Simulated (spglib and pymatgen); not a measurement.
K3ErF6: one structure

This cell was written in a non-standard basis with a shifted origin.

```
CELL_PARAMETERS angstrom
     -2.42383     7.61635     7.61271
     -1.75253     4.01343    -4.45037
     -5.75660     0.78842     2.97793
ATOMIC_POSITIONS crystal
  Er 0.89725 0.19102 0.35393
  Er 0.39725 0.69102 0.35393
  F  0.46807 0.85808 0.55404
  F  0.32643 0.52396 0.15382
  F  0.12138 0.07572 0.18760
  F  0.84736 0.91120 0.22862
  F  0.94714 0.47084 0.47924
  F  0.44714 0.97084 0.12884
  F  0.34736 0.41120 0.57902
  F  0.67312 0.30632 0.52026
  F  0.82643 0.02396 0.69568
  F  0.17312 0.80632 0.63586
  F  0.96807 0.35808 0.01218
  F  0.62138 0.57572 0.07200
  K  0.14300 0.67297 0.05101
  K  0.64300 0.17297 0.16535
  K  0.65150 0.70907 0.65685
  K  0.89725 0.69102 0.85393
  K  0.15150 0.20907 0.54251
  K  0.39725 0.19102 0.85393
```

Q: Find the space group, the conventional cell and the occupied Wyckoff positions.

A: Monoclinic, point group 2/m, Pearson symbol mP20; the primitive cell holds 20 atoms. Sites, in one of the equivalent choices of origin:

Space group P2₁/c (No. 14); a = 6.2438 Å, b = 6.5290 Å, c = 10.7852 Å, α = γ = 90.00°, β = 124.40°

```csv
atom,site,symmetry,x,y,z
K,2d,-1,0.5000,0.0000,0.5000
K,4e,1,0.7277,0.0572,0.2458
Er,2a,-1,0.0000,0.0000,0.0000
F,4e,1,0.2379,0.2709,0.0708
F,4e,1,0.1088,0.9422,0.2241
F,4e,1,0.3297,0.8248,0.0499
```

Structure: Materials Project mp-1211695, relaxed with DFT. Worked out with spglib and pymatgen to 0.01 Å.
